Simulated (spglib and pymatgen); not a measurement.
**MgGa$_{2}$: one structure**

MgGa₂: hexagonal, a = 4.2910 Å, b = 4.2910 Å, c = 6.9125 Å, α = 90.00°, β = 90.00°, γ = 120.00°.

### Question
Compute d for (3 -1 2) and (3 -2 1) and their interplanar angle.

### Answer
d(3 -1 2) = 1.301 Å, d(3 -2 1) = 1.376 Å, angle between normals 23.4°; both lie in the zone [1 1 -1].

### Question
Compute d for (2 2 -1) and (302) and their interplanar angle.

### Answer
d(2 2 -1) = 1.060 Å, d(302) = 1.166 Å, angle between normals 41.1°; both lie in the zone [4 -7 -6].

### Question
Compute d for (1 -2 1) and (3 1 -2) and their interplanar angle.

### Answer
d(1 -2 1) = 2.049 Å, d(3 1 -2) = 0.988 Å, angle between normals 107.7°; both lie in the zone [357].

Coordinates from mp-30651 of the Materials Project (computed, not measured). (spglib and pymatgen; tolerance 0.01 Å.)
